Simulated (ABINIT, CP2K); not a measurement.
An ABINIT input for a self-consistent single point of SbS₂ (P1, 6 atoms in the cell) (DFT, LDA (PW92), plane waves, PAW (JTH v2.0 LDA PAW)):

```
# SbS2, JTH v2.0 LDA PAW
pp_dirpath "./"
pseudos "Sb.LDA_PW-JTH.xml, S.LDA_PW-JTH.xml"
acell 13.6247254558 13.6247254558 13.6247254558
rprim
        -0.4203549885    0.4203549885    0.8041165135
         0.4203549885   -0.4203549885    0.8041165135
         0.4203549885    0.4203549885   -0.8041165135
natom 6
ntypat 2
znucl 51 16
typat 1 1 2 2 2 2
xred
         0.7549330000    0.2512130000    0.5101870000
         0.0062910000    0.0042790000    0.0212380000
         0.8848500000    0.9114690000    0.5371730000
         0.0876810000    0.6188620000    0.9393630000
         0.3512530000    0.3357330000    0.4541640000
         0.6649930000    0.1284440000    0.0378760000
ecut 21
pawecutdg 42
pawxcdev 0
occopt 7
tsmear 0.00367493
nband 35
kptopt 1
ngkpt 3 3 4
nshiftk 1
shiftk 0 0 0
nstep 80
toldfe 1.0e-09
prtwf 0
prtden 0
enunit 1
```

Question: Translate this input to CP2K.

Answer: One input that does it (others would too):

```
&GLOBAL
  PROJECT calc
  RUN_TYPE ENERGY_FORCE
  PRINT_LEVEL LOW
&END GLOBAL
&FORCE_EVAL
  METHOD Quickstep
  STRESS_TENSOR ANALYTICAL
  &DFT
    BASIS_SET_FILE_NAME BASIS_MOLOPT
    POTENTIAL_FILE_NAME GTH_POTENTIALS
    &QS
      METHOD GPW
      EPS_DEFAULT 1E-10
    &END QS
    &MGRID
      CUTOFF 400
      REL_CUTOFF 50
      NGRIDS 5
    &END MGRID
    &SCF
      SCF_GUESS ATOMIC
      EPS_SCF 1E-7
      MAX_SCF 100
      ADDED_MOS 7
      &DIAGONALIZATION
        ALGORITHM STANDARD
      &END DIAGONALIZATION
      &MIXING
        METHOD BROYDEN_MIXING
        ALPHA 0.3
        NBUFFER 12
        BETA 1
      &END MIXING
      &SMEAR ON
        METHOD GAUSSIAN
        SIGMA [eV] 0.1
      &END SMEAR
    &END SCF
    &KPOINTS
      SCHEME MONKHORST-PACK 3 3 4
      GAMMA_CENTERED T
    &END KPOINTS
    &XC
      &XC_FUNCTIONAL PADE
      &END XC_FUNCTIONAL
    &END XC
    &PRINT
      &MO
        EIGENVALUES T
        OCCUPATION_NUMBERS T
        NDIGITS 8
        FILENAME mo
        &EACH
          QS_SCF 0
        &END EACH
        ADD_LAST NUMERIC
      &END MO
      &MULLIKEN OFF
      &END MULLIKEN
    &END PRINT
  &END DFT
  &SUBSYS
    &CELL
      A 7.20989400 0.00000000 0.00000000
      B 2.11399000 6.89301300 0.00000000
      C -4.66194200 -3.44650600 4.28607800
      PERIODIC XYZ
    &END CELL
    &COORD
      SCALED
      Sb       0.75493300     0.25121300     0.51018700
      Sb       0.00629100     0.00427900     0.02123800
      S        0.88485000     0.91146900     0.53717300
      S        0.08768100     0.61886200     0.93936300
      S        0.35125300     0.33573300     0.45416400
      S        0.66499300     0.12844400     0.03787600
    &END COORD
    &KIND Sb
      BASIS_SET DZVP-MOLOPT-SR-GTH-q5
      POTENTIAL GTH-PADE-q5
    &END KIND
    &KIND S
      BASIS_SET DZVP-MOLOPT-SR-GTH-q6
      POTENTIAL GTH-PADE-q6
    &END KIND
  &END SUBSYS
  &PRINT
    &FORCES ON
    &END FORCES
    &STRESS_TENSOR ON
    &END STRESS_TENSOR
  &END PRINT
&END FORCE_EVAL
```

Basis, cutoffs, solver keys and any potentials are the target program's own. This input uses DFT LDA (Pade form), GPW, DZVP-MOLOPT-SR-GTH basis, GTH-PADE potentials (GTH_POTENTIALS). LDA parametrisations can differ slightly between programs.

The starting cell comes from a database of computed structures (which also holds hypothetical and non-ambient phases and stackings), without a prior relaxation at this level. Its atoms were displaced at random from the sites of space group no. 122.
